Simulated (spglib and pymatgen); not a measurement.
```cif
data_Cl8Hf2
_chemical_formula_sum 'Hf2 Cl8'
_space_group_name_H-M_alt 'P2/c'
_space_group_IT_number 13
_space_group_name_Hall '-P 2yc'
_cell_length_a 6.45528
_cell_length_b 7.55601
_cell_length_c 6.22805
_cell_angle_alpha 90.000
_cell_angle_beta 108.243
_cell_angle_gamma 90.000
loop_
_space_group_symop_operation_xyz
  'x, y, z'
  '-x, -y, -z'
  '-x, y, -z+1/2'
  'x, -y, z+1/2'
loop_
_atom_site_label
_atom_site_type_symbol
_atom_site_symmetry_multiplicity
_atom_site_Wyckoff_symbol
_atom_site_fract_x
_atom_site_fract_y
_atom_site_fract_z
_atom_site_occupancy
Hf1 Hf 2 f 0.50000 0.34077 0.25000 1
Cl1 Cl 4 g 0.27919 0.60482 0.00436 1
Cl2 Cl 4 g 0.25218 0.14476 0.02627 1
```

Question: What layers does a cut along (010) meet, and what is the surface unit cell?

Answer: Surface mesh 6.228 Å × 6.455 Å, angle 108.2°, area 38.18 Å². The stacking repeats (up to a lateral shift) every 7.556 Å. Layers (atoms within 0.1 Å grouped), per mesh:

| layer | height (Å) | atoms | formal charge | gap to next (Å) |
|---|---|---|---|---|
| 1 | 0.00 | Cl2 | -2 | 1.48 |
| 2 | 1.48 | Hf | +4 | 0.41 |
| 3 | 1.89 | Cl2 | -2 | 1.58 |
| 4 | 3.48 | Cl2 | -2 | 0.41 |
| 5 | 3.89 | Hf | +4 | 1.48 |
| 6 | 5.37 | Cl2 | -2 | 2.19 |

With formal charges Hf +4, Cl -1: the layers are charged, but a repeat unit that starts at layer 4 has no dipole, Tasker type II (non-polar for that cut).

Structure: Materials Project mp-29422, relaxed with DFT. (spglib and pymatgen; tolerance 0.01 Å.)
